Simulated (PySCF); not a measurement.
Gas-phase reaction: InBr3 + 2 H = InBr + 2 HBr

Computed with PySCF (xtb for GFN2) and rigid-rotor harmonic-oscillator thermochemistry at 1 bar. † marks an energy on the PBE0/def2-TZVP geometry and frequencies; other levels use their own. MP2 and CCSD(T) freeze the core. Open shells (unrestricted): H (multiplicity 2); the rest are closed-shell singlets. GFN2 has no spin-polarisation term. B3LYP is the form with VWN-RPA correlation. In: scalar-relativistic def2 core potential, no spin-orbit coupling. Br: all electrons, no relativistic terms. MP2 isn't extrapolated to the basis-set limit. CCSD(T) isn't extrapolated to the basis-set limit.

```
level                ΔH°(298 K), kJ
-------------------  --------------
B3LYP/def2-TZVP†               -319
BLYP/def2-TZVP†                -333
CCSD(T)/def2-TZVPP†               …
GFN2-xTB                          …
M06-2X/def2-TZVP†              -249
MP2/def2-SVP†                  -216
PBE/def2-TZVP†                    …
PBE0/def2-QZVP†                   …
PBE0/def2-TZVP                 -267
r2SCAN/def2-TZVP†              -264
LDA/def2-TZVP†                 -300
```

**Question.** Fill in the missing entries.

**Answer.** 
- CCSD(T)/def2-TZVPP†, ΔH°(298 K), kJ: -284
- GFN2-xTB, ΔH°(298 K), kJ: -402
- PBE/def2-TZVP†, ΔH°(298 K), kJ: -285
- PBE0/def2-QZVP†, ΔH°(298 K), kJ: -270
